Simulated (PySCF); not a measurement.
Gas-phase reaction: 2 InCl + 3 InCl2 + C2F5 ⇌ 5 InF + 2 CCl4

Computed with PySCF and rigid-rotor harmonic-oscillator thermochemistry at 1 bar. † marks an energy on the PBE0/def2-TZVP geometry and frequencies. MP2 freezes the core. Open shells (unrestricted): InCl2 (multiplicity 2), C2F5 (multiplicity 2); the rest are closed-shell singlets. In: scalar-relativistic def2 core potential, no spin-orbit coupling. InCl2, C2F5: computed as isolated molecules; such fragments, hydroxides, amides, oligomers or adducts are transient or little studied in the gas. MP2 isn't extrapolated to the basis-set limit; its ΔH°(298 K) is 326.2 kJ in def2-SVP and 161.7 kJ in def2-TZVPP. The harmonic model lacks anharmonicity and excited electronic states, which grow with temperature; levels with a mode under 35 cm⁻¹ are left out. Internal rotation in C2F5 is treated as a harmonic vibration of one conformer, which makes the entropy rough. Soft modes under 120 cm⁻¹ make the harmonic entropy rough for InCl2.

```tsv
level	ΔE electronic, kJ	ΔH°(298 K), kJ	ΔS°(298 K), J/K	ΔG°(2500 K), kJ
BLYP/def2-TZVP†	182	167	21	97
M06-2X/def2-TZVP†	337	322	21	252
MP2/def2-SVP†	342	326	21	257
MP2/def2-TZVPP†	177	162	21	92
PBE/def2-TZVP†	209	194	21	124
PBE0/def2-QZVP†	288	273	21	203
PBE0/def2-SVP†	436	420	21	351
LDA/def2-TZVP†	213	197	21	128
```
ΔH° is lowest at MP2/def2-TZVPP† and highest at PBE0/def2-SVP†. No reference value is set beside these.
